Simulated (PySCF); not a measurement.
Gas-phase reaction: 3 H₃SiSiCl₃ ⇌ SiCl + 3 SiHCl₂ + 2 SiH₃Cl

Energies from PySCF (xtb for GFN2), thermal terms from the rigid-rotor harmonic-oscillator model, ideal gas at 1 bar. † marks an energy on the PBE0/def2-TZVP geometry and frequencies; other levels use their own. CCSD(T) freezes the core. 6-31G* has spherical d functions here. Open shells (unrestricted): SiCl (multiplicity 2, electronic degeneracy 4), SiHCl₂ (multiplicity 2); the rest are closed-shell singlets. GFN2 has no spin-polarisation term. Spin-orbit splitting is ignored; it lowers the true energy and changes the entropy of SiCl. B3LYP is the form with VWN-RPA correlation. H₃SiSiCl₃, SiHCl₂: computed as isolated molecules; such fragments, hydroxides, amides, oligomers or adducts are transient or little studied in the gas. CCSD(T) isn't extrapolated to the basis-set limit. The harmonic model lacks anharmonicity and excited electronic states, which grow with temperature; levels with a mode under 35 cm⁻¹ are left out. Internal rotation in H₃SiSiCl₃ is treated as a harmonic vibration of one conformer, which makes the entropy rough.

| level | ΔE electronic, kJ | ΔH°(298 K), kJ | ΔS°(298 K), J/K | ΔG°(2500 K), kJ |
|---|---|---|---|---|
| B3LYP/def2-TZVP† | 691 | 676 | 500 | -435 |
| CCSD(T)/def2-SVP† | 750 | 735 | 500 | -376 |
| GFN2-xTB | 603 | 589 | 460 | -424 |
| HF/6-31G* | 564 | 550 | 517 | -604 |
| ωB97M-V/def2-TZVP† | 795 | 781 | 500 | -330 |
| ωB97X-V/def2-TZVP† | 815 | 800 | 500 | -310 |
ΔH° is lowest at HF/6-31G* and highest at ωB97X-V/def2-TZVP†. No reference value is set beside these.
